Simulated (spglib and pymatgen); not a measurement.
Given:

```xyz
20
Lattice="6.0040 0.0000 0.0000 0.0000 7.8105 0.0000 0.0000 0.0000 5.1358" Properties=species:S:1:pos:R:3 pbc="T T T"
Zn     0.0000     3.9052     2.5679
Zn     3.0020     3.9052     0.0000
Zn     3.0020     0.0000     0.0000
Zn     0.0000     0.0000     2.5679
Se     5.8337     5.8579     0.0787
Se     0.1703     1.9526     5.0571
Se     3.1723     1.9526     2.6466
Se     2.8317     5.8579     2.4892
O      1.1339     3.2952     4.4495
O      4.8701     4.5153     0.6863
O      1.8681     4.5153     1.8816
O      4.1359     3.2952     3.2542
O      4.1359     0.6101     3.2542
O      1.8681     7.2004     1.8816
O      4.8701     7.2004     0.6863
O      1.1339     0.6101     4.4495
O      0.4699     1.9526     1.6430
O      5.5341     5.8579     3.4928
O      2.5321     5.8579     4.2109
O      3.4719     1.9526     0.9249
```

### Question
What is the symmetry of this crystal? Give space group, standard cell and sites.

### Answer
Orthorhombic, point group mmm, Pearson symbol oP20; the primitive cell holds 20 atoms. Sites, in one of the equivalent choices of origin:

Space group Pnma (No. 62); a = 6.0040 Å, b = 7.8105 Å, c = 5.1358 Å, α = 90.00°, β = 90.00°, γ = 90.00°

```csv
atom,site,symmetry,x,y,z
Zn,4b,-1,0.0000,0.0000,0.5000
Se,4c,.m.,0.0284,0.2500,0.9847
O,8d,1,0.1889,0.0781,0.8664
O,4c,.m.,0.0783,0.2500,0.3199
```

Structure: Materials Project mp-4682, relaxed with DFT. (spglib and pymatgen; tolerance 0.01 Å.)
